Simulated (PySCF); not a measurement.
Gas-phase reaction: 2 Ag + Br2 = 2 AgBr

Method: PySCF energies plus ideal-gas RRHO corrections (1 bar). † marks an energy on the PBE0/def2-TZVP geometry and frequencies; other levels use their own. MP2 and CCSD(T) freeze the core. Open shells (unrestricted): Ag (multiplicity 2); the rest are closed-shell singlets. Ag: scalar-relativistic def2 core potential, no spin-orbit coupling. Br: all electrons, no relativistic terms. MP2 isn't extrapolated to the basis-set limit; its ΔH°(298 K) is -377.5 kJ in def2-SVP and -357.4 kJ in def2-TZVPP. CCSD(T) isn't extrapolated to the basis-set limit; its ΔH°(298 K) is -364.3 kJ in def2-SVP and -350.4 kJ in def2-TZVPP. The harmonic model lacks anharmonicity and excited electronic states, which grow with temperature; levels with a mode under 35 cm⁻¹ are left out.

ΔH° and ΔS° at 298 K: BLYP/def2-TZVP† -303 kJ, -77 J/K; CCSD(T)/def2-SVP† -364 kJ, -77 J/K; M06-2X/def2-TZVP† -346 kJ, -77 J/K; MP2/def2-SVP† -377 kJ, -77 J/K; PBE/def2-SVP -332 kJ, -77 J/K.

Task: With the heat capacities included, give log10 K (1 bar) at 800, 1400, 1600, 1800, 2000 K from BLYP/def2-TZVP†, CCSD(T)/def2-SVP†, M06-2X/def2-TZVP†, MP2/def2-SVP†, PBE/def2-SVP.

Result: 
```
T (K)  BLYP/def2-TZVP†  CCSD(T)/def2-SVP†  M06-2X/def2-TZVP†  MP2/def2-SVP†  PBE/def2-SVP
-----  ---------------  -----------------  -----------------  -------------  ------------
800               15.7               19.7               18.5           20.6          17.5
1400               7.1                9.4                8.8            9.9           8.2
1600               5.7                7.7                7.1            8.1           6.6
1800               4.6                6.4                5.8            6.7           5.4
2000               3.7                5.3                4.8            5.6           4.4
```
